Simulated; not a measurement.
Worked example: self-consistent single point of CsAu (Pm-3m, 2 atoms in the cell) in the unnamed code.

Computed with LDA (PW92), default PAW files made with PBE (plane waves; the unnamed code).

```
CELL_PARAMETERS angstrom
      4.18306     0.00000     0.00000
      0.00000     4.18306     0.00000
      0.00000     0.00000     4.18306
ATOMIC_POSITIONS crystal
  Cs 0.00000 0.00000 0.00000
  Au 0.50000 0.50000 0.50000
```

Reference input (self-consistent single point, DFT, PBEsol, plane waves, default PAW files made with PBE): basis.ecutwfc = 30.9 Ry; kpoints.mp_grid.grid = 6 6 6; hamiltonian.xc = pbesol; hamiltonian.pseudopotentials = {kind: paw} (the program's default PAW files); scf.occupations.method = fermi_dirac; scf.occupations.width = 0.0037 Ry. This run's input differs from it in these lines:

Input for the unnamed code:
```diff
@@ -14,3 +14,3 @@
 hamiltonian:
-  xc: pbesol
+  xc: lda
   pseudopotentials: { kind: paw }
```

Output (repeated stretches shortened):

```
SCF iter   1: F=—  HF=-18370.157161 eV  |F-HF|=—  |Δ(HF+E_count)|=         —  Δρ=3.80e-3  dr2=9.24e-3  ethr=1.77e-3  ⟨swp⟩=5.9  Hψ=1832  notcnv=0
all-band conjugate gradients solve this SCF's bands
preconditioner: auto → Resta (q_TF=auto, 2.325 Å⁻¹)
SCF iter   2: F=—  HF=-18370.155712 eV  |F-HF|=—  |Δ(HF+E_count)|=   1.45e-3  Δρ=1.94e-3  dr2=1.73e-3  ethr=3.30e-5  ⟨swp⟩=2.2  Hψ=705  notcnv=0
SCF iter   3: F=—  HF=-18370.155228 eV  |F-HF|=—  |Δ(HF+E_count)|=   4.84e-4  Δρ=4.61e-4  dr2=1.65e-4  ethr=6.17e-6  ⟨swp⟩=2.0  Hψ=640  notcnv=0
SCF iter   4: F=—  HF=-18370.155205 eV  |F-HF|=—  |Δ(HF+E_count)|=   2.29e-5  Δρ=1.16e-4  dr2=1.22e-5  ethr=5.89e-7  ⟨swp⟩=2.7  Hψ=507  notcnv=0
SCF iter   5: F=—  HF=-18370.155210 eV  |F-HF|=—  |Δ(HF+E_count)|=   4.64e-6  Δρ=3.19e-5  dr2=8.47e-7  ethr=4.36e-8  ⟨swp⟩=2.1  Hψ=557  notcnv=0
SCF iter   6: F=-18370.155209 eV  HF=-18370.155209 eV  |F-HF|=1.28e-8  |Δ(HF+E_count)|=   8.97e-8  Δρ=6.27e-6  dr2=3.31e-8  ethr=3.57e-10  ⟨swp⟩=6.0  Hψ=1733  notcnv=0
SCF 1 converged in 6 iterations: F = -18370.155209 eV  dr2 = 3.31e-8
Free energy (F): -18370.155209 eV
Internal energy: -18370.155205 eV  (E = F + TS)
E sigma→0 (E₀):  -18370.155207 eV
Entropy (-TS):   -0.000004 eV (-0.002 meV/atom)
Fermi energy:    7.713240 eV
--- Forces (eV/Å), atoms counted from 1 ---
  atom   1  Cs     0.00000000    -0.00000000     0.00000000
  atom   2  Au     0.00000000    -0.00000000    -0.00000000
--- Stress (GPa, compression-positive) ---
       -1.610930       0.000000       0.000000
        0.000000      -1.610930       0.000000
        0.000000       0.000000      -1.610930
  P = ⅓ Tr σ = -1.6109 GPa (-16.109 kbar)
  The stress holds the Pulay correction. Without it, at fixed plane waves, as pw.x and ABINIT print it: P = -1.6177 GPa
```

The run converged in 6 iterations. Against the reference run the pressure goes from -0.20 to -1.61 GPa and the gap on the mesh moves little (0.811 to 0.817 eV).

The starting cell comes from a database of computed structures (which also holds hypothetical and non-ambient phases and stackings), without a prior relaxation at this level. Its lattice was rescaled by a random factor within 2.5 % of one. Spin-orbit coupling is off. The unnamed code's pressure includes its estimate of the finite-basis (Pulay) stress.
